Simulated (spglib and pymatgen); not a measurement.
# LuTiClO₃ in C2/m

Space group C2/m (No. 12); a = 9.8446 Å, b = 3.8653 Å, c = 9.6755 Å, α = γ = 90.00°, β = 106.81°

| atom | site | symmetry | x | y | z |
|---|---|---|---|---|---|
| Lu | 4i | m | 0.2237 | 0.5000 | 0.2046 |
| Ti | 4i | m | 0.1167 | 0.0000 | 0.4266 |
| Cl | 4i | m | 0.3844 | 0.0000 | 0.0926 |
| O | 4i | m | 0.1528 | 0.0000 | 0.2462 |
| O | 4i | m | 0.3321 | 0.0000 | 0.5680 |
| O | 4i | m | 0.0793 | 0.0000 | 0.6277 |

**Question.** Describe the stacking of atomic layers parallel to (010) and the surface mesh of an ideal cut.

**Answer.** Surface mesh 9.675 Å × 9.845 Å, angle 106.8°, area 91.18 Å². The stacking repeats (up to a lateral shift) every 1.933 Å. Layers (atoms within 0.1 Å grouped), per mesh:

| layer | height (Å) | atoms | gap to next (Å) |
|---|---|---|---|
| 1 | 0.00 | Cl2 Lu2 O6 Ti2 | 1.93 |

Coordinates from mp-1210698 of the Materials Project (computed, not measured). Worked out with spglib and pymatgen to 0.01 Å.
